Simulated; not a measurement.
**What a tighter setting buys: basis.ecutwfc, TeO2 (R-3m, 3 atoms in the cell)**

```
CELL_PARAMETERS angstrom
      1.59830     0.92278     4.84561
     -1.59830     0.92278     4.84561
      0.00000    -1.84556     4.84561
ATOMIC_POSITIONS crystal
  Te 0.00000 0.00000 0.00000
  O  0.25200 0.25200 0.25200
  O  0.74800 0.74800 0.74800
```

Level of theory: PBE, harder PAW files (source: dft) (plane waves).

Base settings: basis.ecutwfc = 930 eV; kpoints.mp_grid.grid = 12 12 12; hamiltonian.xc = pbe; hamiltonian.pseudopotentials = {kind: paw, source: dft}; scf.occupations.method = cold; scf.occupations.width = 0.05 eV.

Misses are taken against the tightest run, 1860 eV, which need not be fully converged itself. The energy is the free energy per atom.

The count of work is k-points × plane waves × bands × iterations; it is no time, and leaves out set-up, grids and terms that scale otherwise. 

The program's pressure holds its estimate of the finite-basis (Pulay) stress, which hides part of the cutoff error; the uncorrected pressure shows it.

The starting cell was generated: these elements placed on a structure prototype, without a prior relaxation; it need not be a known phase or ordering of this composition. Its lattice was rescaled by a random factor within 2.5 % of one. In the base run, with a pressure of about 18 GPa the cell is away from its equilibrium volume at this level. The program's pressure includes its estimate of the finite-basis (Pulay) stress. The run gives no clean gap (levels at the Fermi energy touch, overlap or are partly filled at this smearing), which alone does not show that the compound is a metal.

The runs (basis.ecutwfc): 370 eV | 465 eV | 560 eV | 650 eV | 745 eV | 835 eV | 930 eV | 1070 eV | 1210 eV | 1395 eV | 1630 eV | 1860 eV.

Which is the coarsest setting among those run that, with all tighter ones, holds the energy within 20 meV/atom of the reference, and what does it save?

745 eV, off by 6.0 meV/atom; it needs 0.25 of the reference's count of work.

What does the step from 465 eV to 835 eV buy?

It takes the miss in the energy from 760 to 1.1 meV/atom, for 2.4 times the count of work.

```
basis.ecutwfc  energy less reference (meV/atom)  pressure less reference (GPa)  largest difference in the force on any atom (eV/Å)  uncorrected pressure less reference (GPa)  count of work / reference
-------------  --------------------------------  -----------------------------  --------------------------------------------------  -----------------------------------------  -------------------------
370 eV                                  3749.78                           5.66                                               0.623                                    -170.39                      0.085
465 eV                                   762.86                           0.29                                               0.112                                     -43.13                       0.13
560 eV                                   169.93                          -0.14                                               0.031                                     -11.45                       0.16
650 eV                                    37.00                           0.01                                               0.004                                      -3.18                       0.21
745 eV                                     6.01                           0.01                                               0.001                                      -0.68                       0.25
835 eV                                     1.08                           0.00                                               0.000                                      -0.09                       0.30
930 eV                                     0.56                           0.00                                               0.000                                       0.00                       0.35
1070 eV                                    0.40                           0.00                                               0.000                                      -0.01                       0.44
1210 eV                                    0.26                           0.00                                               0.000                                       0.00                       0.52
1395 eV                                    0.18                           0.00                                               0.000                                       0.00                       0.64
1630 eV                                    0.07                           0.00                                               0.000                                       0.00                       0.82
1860 eV                                    0.00                           0.00                                               0.000                                       0.00                        1.0
```

Keys are those of the program.
